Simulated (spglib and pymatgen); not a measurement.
CaMnF5 in C2/c

Space group C2/c (No. 15); a = 8.9900 Å, b = 6.4286 Å, c = 7.7885 Å, α = γ = 90.00°, β = 115.84°

| atom | site | symmetry | x | y | z |
|---|---|---|---|---|---|
| Ca | 4e | 2 | 0.0000 | 0.4546 | 0.2500 |
| Mn | 4a | -1 | 0.0000 | 0.0000 | 0.0000 |
| F | 4e | 2 | 0.0000 | 0.0931 | 0.2500 |
| F | 8f | 1 | 0.2243 | 0.0163 | 0.6161 |
| F | 8f | 1 | 0.4895 | 0.2018 | 0.0315 |

Task: Describe the stacking of atomic layers parallel to (001) and the surface mesh of an ideal cut.

Result: Surface mesh 5.526 Å × 5.526 Å, angle 108.9°, area 28.90 Å². The stacking repeats (up to a lateral shift) every 7.010 Å. Layers (atoms within 0.1 Å grouped), per mesh:

```tsv
layer	height (Å)	atoms	gap to next (Å)
1	0.00	Ca F	0.94
2	0.94	F	0.59
3	1.53	F	0.22
4	1.75	Mn	0.22
5	1.97	F	0.59
6	2.57	F	0.94
7	3.50	Ca F	0.94
8	4.44	F	0.59
9	5.04	F	0.22
10	5.26	Mn	0.22
11	5.48	F	0.59
12	6.07	F	0.94
```

Coordinates from mp-557426 of the Materials Project (computed, not measured). Worked out with spglib and pymatgen to 0.01 Å.
